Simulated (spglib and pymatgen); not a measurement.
Simulated powder pattern, Fe Kα, λ = 1.93735 Å (kinematic, ideal powder, no thermal factors, no anomalous dispersion; the 14 strongest lines at most, above 1 %, up to 2θ = 90°):

| 2θ (°) | I/Imax (%) |
|---|---|
| 35.42 | 100 |
| 45.16 | 26 |
| 45.33 | 31 |
| 50.65 | 4.3 |
| 51.26 | 2.9 |
| 52.30 | 19 |
| 57.28 | 3.5 |
| 70.30 | 28 |
| 70.68 | 31 |
| 74.94 | 18 |
| 79.26 | 9.8 |
| 85.23 | 5.1 |
| 86.19 | 4.9 |
| 89.92 | 13 |

### Question
Pick the candidate that matches the pattern.
A) VO2, C2/m (No. 12), a = 11.9762 Å, b = 3.6880 Å, c = 6.4050 Å, α = γ = 90.00°, β = 106.76°
B) VO2, Pnnm (No. 58), a = 4.4787 Å, b = 4.5295 Å, c = 3.0375 Å, α = β = γ = 90.00°
C) VO2, P4₂/mnm (No. 136), a = b = 4.5072 Å, c = 3.0444 Å, α = β = γ = 90.00°

### Answer
B, VO2, Pnnm (No. 58), a = 4.4787 Å, b = 4.5295 Å, c = 3.0375 Å, α = β = γ = 90.00°

Other candidates: VO2, DFT-relaxed, Materials Project mp-19094; VO2, DFT-relaxed, Materials Project mp-541404.

Structure: Materials Project mp-547074, relaxed with DFT. (spglib and pymatgen; tolerance 0.01 Å.)
